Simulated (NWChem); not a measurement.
System: fluoroethylene carbonate (C₃H₃FO₃); SMILES O1[C@H](COC1=O)F

```xyz
10

O     -0.5797    -2.1963     0.2466
C     -0.1639    -1.1108     0.0377
O      1.0869    -0.6820     0.2820
C      1.2518     0.6338    -0.2006
C     -0.1799     1.0968    -0.4428
F     -0.6285     1.8328     0.6060
O     -0.8879    -0.0924    -0.5144
H      1.7493     1.2537     0.5568
H      1.8474     0.6217    -1.1269
H     -0.3426     1.6763    -1.3632
```
Atoms are numbered in this order, from 1.

Results from NWChem. Geometry: optimised at PBE0/def2-SVP. Level r2SCAN/def2-SVP: energy and gradient on several grids; changes count from the extra-fine grid, which is no exact limit either.

**Question.** Which is the coarsest grid (xcoarse; medium; coarse; fine; xfine) from which on the energy stays within 500 μHa and each gradient component within 500 μHa/bohr of xfine?

**Answer.** medium.
```csv
grid,size of the energy change (μHa),largest change of a gradient component (μHa/bohr),"time, medium = 1 (rough)"
xcoarse,10000,10000,about 1
coarse,2000,200,about 1
medium,100,50,about 1
fine,30,50,about 1
xfine,< 10,< 30,2
```
